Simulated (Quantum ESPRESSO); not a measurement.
Cs₂LiSbCl₆, space group Fm-3m (No. 225):

```
Cs2LiCl6Sb
1.0
    0.00000     5.33221     5.33221
    5.33221     0.00000     5.33221
    5.33221     5.33221     0.00000
Cs Li Sb Cl
2 1 1 6
Direct
  0.75000   0.75000   0.75000
  0.25000   0.25000   0.25000
  0.50000   0.50000   0.50000
  0.00000   0.00000   0.00000
  0.74919   0.25081   0.25081
  0.25081   0.74919   0.74919
  0.25081   0.74919   0.25081
  0.74919   0.25081   0.74919
  0.25081   0.25081   0.74919
  0.74919   0.74919   0.25081
```
The geometry is a computed Materials Project entry, not a measured one. It is Cs2LiSbCl6 in Fm-3m; whether this form has been observed was not checked. Stability against distortions was not tested.

| site | Wyckoff letter | site symmetry |
|---|---|---|
| Cs | c | -43m |
| Li | b | m-3m |
| Sb | a | m-3m |
| Cl | e | 4mm |

Cores are frozen. Against all-electron runs on small test molecules, this scheme's |Vzz| missed by −3 to −9 % on Cl.

Q: Where does symmetry force the field gradient to vanish or to be axial, and what does the PAW reconstruction of the field gradient on a scalar-relativistic PBE ground state (a modified build of Quantum ESPRESSO, JTH datasets) give?

A: 
| site | by symmetry | Vzz (a.u.) | η_Q |
|---|---|---|---|
| Cs | vanishes (cubic site) | 0 | – |
| Li | vanishes (cubic site) | 0 | – |
| Sb | vanishes (cubic site) | 0 | – |
| Cl | axial, η = 0 (an axis of order 3 or more) | 1.198 | 0.00 |
